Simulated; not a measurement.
CF$_{3}$I, triplet, at the geometry of the source list (a higher spin typed on purpose: for a closed-shell molecule this is an excited state) (all electrons, no relativity); BHLYP/STO-3G.

Here is a job for the program.
Input for the program:
```yaml
crystal:
  periodic: [false, false, false]
  atoms:
    - {symbol: F, position_ang: [-0.62700000, 1.20940000, -0.23420000]}
    - {symbol: C, position_ang: [-0.15310000, -0.00250000, -0.00660000]}
    - {symbol: F, position_ang: [-0.65910000, -0.44020000, 1.13240000]}
    - {symbol: F, position_ang: [-0.56270000, -0.79890000, -0.97750000]}
    - {symbol: I, position_ang: [2.00180000, 0.03230000, 0.08600000]}
basis:
  gaussian:
    orbitals: STO-3G
hamiltonian:
  xc: {name: BHLYP}
magnetization: {spin_polarized: true, initial_magnetization: 2}
accuracy: high
```

Output, abridged:

```
Functional definition: BHLYP
770 factors; integrals over basis functions are off by at most 3.7e-8 eV
mean field evaluation 1: about -195526.1207 eV, gradient 1.8e1 eV
mean field evaluation 2: about -195527.6705 eV, gradient 1.0e1 eV
mean field evaluation 4: about -195528.3133 eV, gradient 3.0e-1 eV
mean field evaluation 8: about -195528.4615 eV, gradient 7.9e-3 eV
mean field evaluation 16: about -195528.4615 eV, gradient 6.8e-5 eV
mean field evaluation 32: about -195528.4613 eV, gradient 1.6e-1 eV
mean field evaluation 64: about -195528.4615 eV, gradient 3.0e-4 eV
mean field -195528.46153299 eV, -7185.5384273859 hartree, gradient 1.0e-8 eV, S^2 2.001191; 4 other end points of the search recorded, 0 dependent functions left out
reference -195528.46154903 eV, -7185.5384279753 hartree; 44, 42 occupied and 3, 5 virtual orbitals, 770 factors
Total energy: -195528.46154903 eV, -7185.5384279753 hartree
```
